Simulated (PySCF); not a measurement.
Gas-phase reaction: SnCl₄ + C₃H₆ (cyclic) ⇌ SnHCl + 3 Cl + C₃H₅ (allyl)

Computed with PySCF and rigid-rotor harmonic-oscillator thermochemistry at 1 bar. † marks an energy on the PBE0/def2-TZVP geometry and frequencies; other levels use their own. CCSD(T) freezes the core. Open shells (unrestricted): Cl (multiplicity 2), C₃H₅ (allyl) (multiplicity 2); the rest are closed-shell singlets. Spin-orbit splitting is ignored; it lowers the true energy and changes the entropy of Cl. Sn: scalar-relativistic def2 core potential, no spin-orbit coupling. SnHCl: computed as isolated molecules; such fragments, hydroxides, amides, oligomers or adducts are transient or little studied in the gas. CCSD(T) isn't extrapolated to the basis-set limit. Warning, spin contamination: C₃H₅ (allyl) (CCSD(T)/def2-SVP†, HF/def2-TZVP†).

PBE0/def2-SVP† gives ΔH°(298 K) = 983 kJ.

Problem. What do CCSD(T)/def2-SVP†, PBE/def2-SVP, HF/def2-TZVP† give?

Solution. CCSD(T)/def2-SVP†: 914 kJ; PBE/def2-SVP: 996 kJ; HF/def2-TZVP†: 681 kJ. For scale, ΔH°(298 K) is 983 kJ at this level, 1011 kJ at ωB97M-V/def2-TZVP†, and runs from 681 to 1175 kJ over the 18 levels computed.
